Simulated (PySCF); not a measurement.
Gas-phase reaction: GaF + 2 ClF → GaCl2 + 3 F

Energies from PySCF, thermal terms from the rigid-rotor harmonic-oscillator model, ideal gas at 1 bar. † marks an energy on the PBE0/def2-TZVP geometry and frequencies; other levels use their own. MP2 freezes the core. Open shells (unrestricted): GaCl2 (multiplicity 2), F (multiplicity 2); the rest are closed-shell singlets. Spin-orbit splitting is ignored; it lowers the true energy and changes the entropy of F. B3LYP is the form with VWN-RPA correlation. Ga: all electrons, no relativistic terms. GaCl2: computed as isolated molecules; such fragments, hydroxides, amides, oligomers or adducts are transient or little studied in the gas. MP2 isn't extrapolated to the basis-set limit.

```json
[
 {"level": "B3LYP/def2-TZVP†", "ΔH°(298 K), kJ": "(withheld)"},
 {"level": "BLYP/def2-TZVP†", "ΔH°(298 K), kJ": "(withheld)"},
 {"level": "MP2/def2-TZVPP†", "ΔH°(298 K), kJ": "419"},
 {"level": "PBE/def2-SVP", "ΔH°(298 K), kJ": "475"},
 {"level": "PBE0/def2-TZVP", "ΔH°(298 K), kJ": "388"},
 {"level": "r2SCAN/def2-TZVP†", "ΔH°(298 K), kJ": "390"},
 {"level": "ωB97M-V/def2-TZVP†", "ΔH°(298 K), kJ": "(withheld)"},
 {"level": "ωB97X-V/def2-TZVP†", "ΔH°(298 K), kJ": "(withheld)"}
]
```

Problem. Complete the blanks.

Solution. 
- B3LYP/def2-TZVP†, ΔH°(298 K), kJ: 431
- BLYP/def2-TZVP†, ΔH°(298 K), kJ: 505
- ωB97M-V/def2-TZVP†, ΔH°(298 K), kJ: 428
- ωB97X-V/def2-TZVP†, ΔH°(298 K), kJ: 417
